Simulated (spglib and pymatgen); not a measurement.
Space group I4/mmm (No. 139); a = b = 5.693 Å, c = 7.892 Å, α = β = γ = 90.00°

```
atom  site  symmetry       x       y       z
----  ----  --------  ------  ------  ------
Sr      4d      -4m2  0.0000  0.5000  0.2500
Cr      2b     4/mmm  0.0000  0.0000  0.5000
W       2a     4/mmm  0.0000  0.0000  0.0000
O       8h      m.2m  0.2515  0.2515  0.0000
O       4e       4mm  0.0000  0.0000  0.2463
```

Question: What layers does a cut along (101) meet, and what is the surface unit cell?

Answer: Surface mesh 5.637 Å × 5.637 Å, angle 119.3°, area 27.70 Å². The stacking repeats (up to a lateral shift) every 4.617 Å. Layers (atoms within 0.1 Å grouped), per mesh:

```csv
layer,height (Å),atoms,gap to next (Å)
1,0.00,Cr,1.16
2,1.16,O3 Sr,1.15
3,2.31,W,1.15
4,3.46,O3 Sr,1.16
```

Coordinates from mp-1207052 of the Materials Project (computed, not measured). Analysis: spglib and pymatgen, 0.01 Å.
